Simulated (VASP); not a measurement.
# LaIr5: cell size against the level of theory, part 3 of 3

Aim: relax LaIr5 at several levels and hold each cell against experiment. The start is a cell from a database of measured crystal structures.

VASP 6.6.1, plane waves and PAW; the level of theory is named at each step.

Still holding for the runs below: The k-mesh is coarse for a metal.

So far. Step 3 (Relaxation with LDA): It ends at 17.33 Å³/atom, -1.7 % from the start, with 0.03 GPa left. The conventional cell has a = 5.290 and c = 4.290 Å. Step 4 (Relaxation with PBE): It ends at 18.11 Å³/atom, +2.7 % from the start, with 0.01 GPa left. The conventional cell has a = 5.374 and c = 4.344 Å.

**5. Relaxation with r2SCAN (continued)**

Level of this step: r2SCAN; plane waves and PAW (La, Ir) (VASP).

The steps of the relaxation:

```
step  energy less that of the first step (eV)  largest force (eV/Å)  pressure (GPa)  volume (Å³)
   1                                   0.0000                0.0000            4.71       105.80
   2                                   0.2110                0.0000          -12.77       113.88
   3                                  -0.0549                0.0000           -1.59       108.28
   4                                  -0.0770                0.0000           -0.19       107.23
   5                                  -0.0786                0.0000           -0.49       107.44
   6                                  -0.0772                0.0000            1.11       106.77
   7                                  -0.0790                0.0000            0.03       107.22
```

```csv
"conventional cell, symmetrised",before,after,change
a (Å),5.385,5.351,-0.6 %
b (Å),5.385,5.351,-0.6 %
c (Å),4.213,4.323,+2.6 %
volume (Å³/atom),17.63,17.87,+1.3 %
```

Final coordinates:

```xyz
6
Lattice="5.3513 0.0000 0.0000 -2.6757 4.6344 0.0000 0.0000 0.0000 4.3235" Properties=species:S:1:pos:R:3 pbc="T T T"
La    0.0000    0.0000    0.0000
Ir    2.6757    0.0000    2.1617
Ir    1.3378    2.3172    2.1617
Ir   -1.3378    2.3172    2.1617
Ir    0.0000    3.0896    0.0000
Ir    2.6757    1.5448    0.0000
```

It ends at 17.87 Å³/atom, +1.3 % from the start, with 0.03 GPa left. The conventional cell has a = 5.351 and c = 4.323 Å.

**6. Relaxation with PBEsol + D3(BJ)**

This step: PBEsol with D3(BJ); plane waves and PAW (La, Ir) (VASP 6.6.1).

A dispersion term adds the long-range attraction that semilocal functionals lack. D3 with Becke-Johnson damping keeps a finite attraction at short range.

INCAR

```
SYSTEM = LaIr5
PREC = Accurate
ENCUT = 520
EDIFF = 1E-06
NELM = 100
ISMEAR = -1
SIGMA = 0.05
LREAL = .FALSE.
ALGO = Normal
GGA = PS
IVDW = 12
NBANDS = 34
LASPH = .TRUE.
LORBIT = 11
LWAVE = .FALSE.
LCHARG = .FALSE.
KPAR = 2
IBRION = 2
NSW = 60
ISIF = 3
EDIFFG = -0.01
```

POSCAR

```
LaIr5
1.0
    5.3850000000      0.0000000000      0.0000000000
   -2.6925000000      4.6635467994      0.0000000000
    0.0000000000      0.0000000000      4.2130000000
La Ir
1 5
Direct
    0.0000000000      0.0000000000      0.0000000000
    0.5000000000      0.0000000000      0.5000000000
    0.5000000000      0.5000000000      0.5000000000
    0.0000000000      0.5000000000      0.5000000000
    0.3333333333      0.6666666667      0.0000000000
    0.6666666667      0.3333333333      0.0000000000
```

KPOINTS

```
Automatic mesh
0
Gamma
4 4 5
0 0 0
```

The projector-augmented-wave data sets are La and Ir (PBE family, release 64).

Command:

```sh
> mpirun -np 2 vasp_std
```

Output:

```text
[banner, memory and clock lines left out]
running    2 mpi-ranks, on    1 nodes
[...]
[... a notice as in an earlier step ...]

 LDA part: xc-table for (Slater+PW92), standard interpolation
 POSCAR, INCAR and KPOINTS ok, starting setup
[...]
entering main loop
       N       E                     dE             d eps       ncg     rms          rms(c)
[... 17 cycles as in an earlier step ...]
   1 F= -.59620791E+02 E0= -.59586135E+02  d E =-.596208E+02
[... from here on, the cycles between the ionic steps are left out ...]
   2 F= -.59315328E+02 E0= -.59286331E+02  d E =0.305463E+00
   3 F= -.59723084E+02 E0= -.59690490E+02  d E =-.102293E+00
   4 F= -.59742919E+02 E0= -.59711123E+02  d E =-.198344E-01
   5 F= -.59766561E+02 E0= -.59735200E+02  d E =-.434768E-01
   6 F= -.59766559E+02 E0= -.59735205E+02  d E =-.434746E-01
   7 F= -.59765400E+02 E0= -.59733830E+02  d E =0.115920E-02
   8 F= -.59766819E+02 E0= -.59735400E+02  d E =-.259975E-03
   9 F= -.59766819E+02 E0= -.59735399E+02  d E =-.260354E-03
  10 F= -.59766457E+02 E0= -.59734965E+02  d E =0.101785E-03
  11 F= -.59766817E+02 E0= -.59735393E+02  d E =-.258026E-03
  12 F= -.59766827E+02 E0= -.59735398E+02  d E =-.104511E-04
 trial-energy change:   -0.000010  1 .order   -0.000013   -0.000035    0.000009
 step:   0.5385(harm=  0.5385)  dis= 0.00000  next Energy=   -59.766830 (dE=-0.136E-04)
 reached required accuracy - stopping structural energy minimisation
```

It took 2.6 min on 2 MPI ranks of Intel Xeon 6975P-C (Granite Rapids), shared host; peak memory 0.5 GiB.

From OUTCAR (step 6):

```text
 Edisp (eV)   -3.98428

 Edisp (eV)   -3.98399

  Total      -0.01524    -0.01524    -0.03756     0.00000    -0.00000     0.00000
  in kB      -0.23816    -0.23816    -0.58697     0.00000    -0.00000     0.00000
  external pressure =       -0.35 kB  Pullay stress =        0.00 kB

 POSITION                                       TOTAL-FORCE (eV/Angst)
 -----------------------------------------------------------------------------------
      0.00000      0.00000      0.00000        -0.000000      0.000000      0.000000
      2.62968      0.00000      2.14014         0.000000     -0.000000      0.000000
      1.31484      2.27737      2.14014        -0.000000      0.000000      0.000000
     -1.31484      2.27737      2.14014        -0.000000      0.000000      0.000000
     -0.00000      3.03650      0.00000         0.000000     -0.000000      0.000000
      2.62968      1.51825      4.28027        -0.000000      0.000000     -0.000000
 -----------------------------------------------------------------------------------
    total drift:                               -0.000000     -0.000000     -0.000000

  FREE ENERGIE OF THE ION-ELECTRON SYSTEM (eV)
  ---------------------------------------------------
  free  energy   TOTEN  =       -59.7668272110 eV

  energy  without entropy=      -59.7039687682  energy(sigma->0) =      -59.73539799

[... 2 parts as in an earlier step ...]

[... 2 further parts left out ...]
[key lines of the parts left out:]
E-fermi :   9.2419
```

Dispersion corrections of this kind ignore metallic screening and tend to overbind metals.

It ends at 17.09 Å³/atom, -3.1 % from the start, with -0.04 GPa left. The conventional cell has a = 5.259 and c = 4.280 Å. Against plain PBEsol, the dispersion term moves a by -1.0 % and c by -0.5 %.

**7. The cells as a table**

This step: relaxed cells at several levels; plane waves and PAW (VASP 6.6.1).

This step runs nothing: it gathers the runs above.

Lengths are those of the conventional cell; cost is the wall time of each run, as given at its step, times its ranks, without the set-up around it. Results by level, by row:

| level | volume (Å³/atom) | change from the start (%) | a (Å) | c (Å) | cost (core minutes) |
| --- | --- | --- | --- | --- | --- |
| PBEsol | 17.51 | -0.7 | 5.311 | 4.301 | 2.33 |
| LDA | 17.33 | -1.7 | 5.29 | 4.29 | 2.57 |
| PBE | 18.11 | 2.7 | 5.374 | 4.344 | 3.03 |
| r2SCAN | 17.87 | 1.3 | 5.351 | 4.323 | 9.67 |
| PBEsol + D3(BJ) | 17.09 | -3.1 | 5.259 | 4.28 | 5.23 |

**8. Outcome**

- volume, PBEsol: 17.51 Å³/atom
- volume, LDA: 17.33 Å³/atom
- volume, PBE: 18.11 Å³/atom
- volume, r2SCAN: 17.87 Å³/atom
- volume, PBEsol + D3(BJ): 17.09 Å³/atom

What this shows: For LaIr5 the levels give volumes between 17.09 Å³/atom (PBEsol + D3(BJ)) and 18.11 Å³/atom (PBE), a spread of 6.0 %, while the cost of the finished runs spans a factor of 4.1. Against the volume of the start, a cell from experiment, PBEsol comes nearest (-0.7 %) and PBEsol + D3(BJ) lies farthest (-3.1 %); thermal expansion is in that cell alone. Within 2 % of it: PBEsol, LDA and r2SCAN. The costs hold the number of ionic steps as well as the price of the functional. Against the listed lengths the levels give a from -2.3 % to -0.2 % and c from +1.6 % to +3.1 %. Adding D3(BJ) to PBEsol changes the volume by -2.4 % (a by -1.0 % and c by -0.5 %). Pairwise corrections of the D and TS kind ignore the screening in a metal, so they may overbind here. Within 0.02 Å all end in space group P6/mmm; the runs can't lower the symmetry of the start. The k-sampling is coarse for a metal, so the Fermi level, pressures and the shape of the cell carry errors. Spin-orbit coupling is left out. Each is a single relaxation on the plane waves of the start cell, so larger changes of volume carry a basis-set error that was not tested here. Zero-point and thermal expansion are not included.

[Lines on the potential files, build, host, timing and source positions are cut from VASP's logs without a mark.]

[Logs are printed without paths, hosts, clocks, repeated set-up lines and the standing remarks that a program may print on its own settings, such as how far it seeks lower states.]

[Hosts, paths, dates, database ids (printed as entryN), source tags and the programs' standing remarks are cut or masked in the printed files.]

[A measured line is paired with the nearest computed mode of its activity, which favours agreement.]

[In band tables of VASP the shares of atoms and orbitals are scaled to a sum of 1 inside the atoms' spheres.]
